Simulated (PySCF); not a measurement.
F3Si, SMILES F[Si](F)F (connectivity only; charge and spin as stated), charge +1, multiplicity 1. Geometry optimised at TPSSh-D3(BJ)/def2-TZVP. The spin state was assumed, not searched. The isomer is the one that the SMILES or the coordinates give; other isomers of the formula were not compared.

Computed with TPSSh-D3(BJ)/def2-TZVP run with PySCF 2.14.0.

Harmonic wavenumbers (cm⁻¹): 302, 302, 341, 845, 1182, 1182. Rotational constants (GHz): 7.627, 7.627, 3.814; symmetry number 6.

Work out the zero-point energy and the ideal-gas rigid-rotor harmonic-oscillator thermochemistry at 298.15 K and 1 atm.

ZPE = ½ Σ hcν = ½ × 4153 cm⁻¹ = 5.94 kcal/mol. H − E(el) = 9.13 kcal/mol. Entropy in cal/(mol K): translation 39.24, rotation 21.23, vibration 4.28, total 64.74. G − E(el) = -10.17 kcal/mol. Cp = 13.90 cal/(mol K).
